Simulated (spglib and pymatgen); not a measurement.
Simulated powder pattern, Cu Kα, λ = 1.54184 Å (kinematic, ideal powder, no thermal factors, no anomalous dispersion; the 14 strongest lines at most, above 1 %, up to 2θ = 90°):

```json
[
 {"2θ (°)": "12.80", "I/Imax (%)": "19"},
 {"2θ (°)": "20.98", "I/Imax (%)": "41"},
 {"2θ (°)": "25.77", "I/Imax (%)": "81"},
 {"2θ (°)": "29.84", "I/Imax (%)": "100"},
 {"2θ (°)": "36.77", "I/Imax (%)": "18"},
 {"2θ (°)": "42.71", "I/Imax (%)": "71"},
 {"2θ (°)": "48.05", "I/Imax (%)": "10"},
 {"2θ (°)": "50.56", "I/Imax (%)": "34"},
 {"2θ (°)": "52.97", "I/Imax (%)": "24"},
 {"2θ (°)": "57.60", "I/Imax (%)": "11"},
 {"2θ (°)": "61.99", "I/Imax (%)": "11"},
 {"2θ (°)": "68.28", "I/Imax (%)": "13"},
 {"2θ (°)": "70.31", "I/Imax (%)": "30"},
 {"2θ (°)": "78.21", "I/Imax (%)": "22"}
]
```

Task: To which candidate does the pattern belong?
A) Cs2NaSbBr6, Fm-3m (No. 225), a = b = c = 11.5534 Å, α = β = γ = 90.00°
B) Cs2InSbBr6, Fm-3m (No. 225), a = b = c = 11.8349 Å, α = β = γ = 90.00°
C) Cs2KSbF6, Fm-3m (No. 225), a = b = c = 9.6429 Å, α = β = γ = 90.00°
D) Cs2KSbBr6, Fm-3m (No. 225), a = b = c = 11.9756 Å, α = β = γ = 90.00°

Result: D, Cs2KSbBr6, Fm-3m (No. 225), a = b = c = 11.9756 Å, α = β = γ = 90.00°

Other candidates: Cs2NaSbBr6, DFT-relaxed, Materials Project mp-1112142; Cs2KSbF6, DFT-relaxed, Materials Project mp-1111020; Cs2InSbBr6, DFT-relaxed, Materials Project mp-1113094.

Structure: Materials Project mp-1112853, relaxed with DFT. By spglib and pymatgen, symprec 0.01 Å.
